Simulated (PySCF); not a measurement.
Gas-phase reaction: Sn(CH3)4 ⇌ SnH4 + C4H8 (isobutene)

Energies from PySCF, thermal terms from the rigid-rotor harmonic-oscillator model, ideal gas at 1 bar. † marks an energy on the PBE0/def2-TZVP geometry and frequencies. All species are closed-shell singlets. Sn: scalar-relativistic def2 core potential, no spin-orbit coupling.

HF/def2-TZVP† gives ΔH°(298 K) = 101 kJ.

### Question
What do LDA/def2-TZVP†, ωB97M-V/def2-TZVP†, M06-2X/def2-TZVP† give?

### Answer
LDA/def2-TZVP†: 143 kJ; ωB97M-V/def2-TZVP†: 148 kJ; M06-2X/def2-TZVP†: 170 kJ. For scale, ΔH°(298 K) is 101 kJ at this level, 148 kJ at ωB97M-V/def2-TZVP†, and runs from -68 to 183 kJ over the 16 levels computed.
